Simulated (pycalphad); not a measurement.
CALPHAD calculation (pycalphad, COST 507 light-alloy database (1999)), 1 atm. The data set is of 1999 and partly superseded. Amounts are mole fractions of atoms. Diffusion is slow at the low end, where real alloys seldom reach equilibrium.

Q: Give the equilibrium state of Fe-96.2Ti (at.%) at 727 °C.

A: BCC_A2, fraction 0.609, with 93.8 Ti at.%; HCP_A3, fraction 0.391, with 99.93 Ti at.%.

Q: Give the equilibrium state of Fe-96.2Ti (at.%) at 427 °C.

A: HCP_A3, fraction 0.924, with 99.99 Ti at.%; FETI, fraction 0.076, with 50.0 Ti at.%.

Database names, with the compositions (at.%) that they take in these runs: FETI: Fe 50 Ti 50. BCC_A2 is bcc; HCP_A3 is hcp.
